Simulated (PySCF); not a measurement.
Gas-phase reaction: 3 Si2H6 = i-Si4H10 + 2 SiH4

Computed with PySCF and rigid-rotor harmonic-oscillator thermochemistry at 1 bar. † marks an energy on the PBE0/def2-TZVP geometry and frequencies; other levels use their own. 6-31G* has spherical d functions here. All species are closed-shell singlets. The harmonic model lacks anharmonicity and excited electronic states, which grow with temperature; levels with a mode under 35 cm⁻¹ are left out. Internal rotation in Si2H6, i-Si4H10 is treated as a harmonic vibration of one conformer, which makes the entropy rough.

```json
[
 {"level": "BLYP/def2-TZVP†", "ΔE electronic, kJ": "-9", "ΔH°(298 K), kJ": "-8", "ΔS°(298 K), J/K": "-4", "ΔG°(1400 K), kJ": "-2"},
 {"level": "HF/6-31G*", "ΔE electronic, kJ": "-11", "ΔH°(298 K), kJ": "-10", "ΔS°(298 K), J/K": "0", "ΔG°(1400 K), kJ": "-9"},
 {"level": "PBE/def2-SVP", "ΔE electronic, kJ": "-15", "ΔH°(298 K), kJ": "-13", "ΔS°(298 K), J/K": "-6", "ΔG°(1400 K), kJ": "-5"},
 {"level": "PBE/def2-TZVP†", "ΔE electronic, kJ": "-13", "ΔH°(298 K), kJ": "-11", "ΔS°(298 K), J/K": "-4", "ΔG°(1400 K), kJ": "-6"},
 {"level": "PBE0/def2-SVP†", "ΔE electronic, kJ": "-17", "ΔH°(298 K), kJ": "-15", "ΔS°(298 K), J/K": "-4", "ΔG°(1400 K), kJ": "-10"},
 {"level": "PBE0/def2-TZVP", "ΔE electronic, kJ": "-13", "ΔH°(298 K), kJ": "-12", "ΔS°(298 K), J/K": "-4", "ΔG°(1400 K), kJ": "-6"},
 {"level": "r2SCAN/def2-TZVP†", "ΔE electronic, kJ": "-17", "ΔH°(298 K), kJ": "-15", "ΔS°(298 K), J/K": "-4", "ΔG°(1400 K), kJ": "-10"},
 {"level": "LDA/def2-TZVP†", "ΔE electronic, kJ": "-14", "ΔH°(298 K), kJ": "-13", "ΔS°(298 K), J/K": "-4", "ΔG°(1400 K), kJ": "-7"}
]
```
ΔH° is lowest at PBE0/def2-SVP† and highest at BLYP/def2-TZVP†. No reference value is set beside these.
